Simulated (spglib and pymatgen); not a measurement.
Consider the following.

```
VF3
1.0
    4.49418    -2.60061     0.00000
    4.49418     2.60061     0.00000
   -3.04927     0.00000     4.57673
V F
2 6
Direct
  0.00000   0.50000   0.50000
  0.50000   0.00000   0.00000
  0.63946   0.74138   0.23942
  0.36054   0.25862   0.76058
  0.25862   0.36054   0.26058
  0.74138   0.63946   0.73942
  0.12627   0.87373   0.75000
  0.87373   0.12627   0.25000
```

What is the symmetry of this crystal? Give space group, standard cell and sites.

Monoclinic, point group 2/m, Pearson symbol mS16; the primitive cell holds 8 atoms. Sites, in one of the equivalent choices of origin:

Space group C2/c (No. 15); a = 8.9884 Å, b = 5.2012 Å, c = 5.4995 Å, α = γ = 90.00°, β = 123.67°

```csv
atom,site,symmetry,x,y,z
V,4d,-1,0.2500,0.2500,0.5000
F,8f,1,0.3096,0.0510,0.2606
F,4e,2,0.0000,0.1263,0.2500
```

Structure: Materials Project mp-1178903, relaxed with DFT. (spglib and pymatgen; tolerance 0.01 Å.)
